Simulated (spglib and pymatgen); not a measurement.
In₃Te₄: trigonal, a = 4.3406 Å, b = 4.3406 Å, c = 41.5393 Å, α = 90.00°, β = 90.00°, γ = 120.00°.

**Question.** Compute d for (1 -1 2) and (2 1 -2) and their interplanar angle.

**Answer.** d(1 -1 2) = 3.699 Å, d(2 1 -2) = 1.417 Å, angle between normals 80.0°; both lie in the zone [021].

**Question.** Compute d for (122) and (1 1 -2) and their interplanar angle.

**Answer.** d(122) = 1.417 Å, d(1 1 -2) = 2.159 Å, angle between normals 14.7°; both lie in the zone [-6 4 -1].

**Question.** Compute d for (302) and (-2 2 3) and their interplanar angle.

**Answer.** d(302) = 1.251 Å, d(-2 2 3) = 1.862 Å, angle between normals 119.1°; both lie in the zone [-4 -13 6].

Coordinates from mp-541885 of the Materials Project (computed, not measured). Analysis: spglib and pymatgen, 0.01 Å.
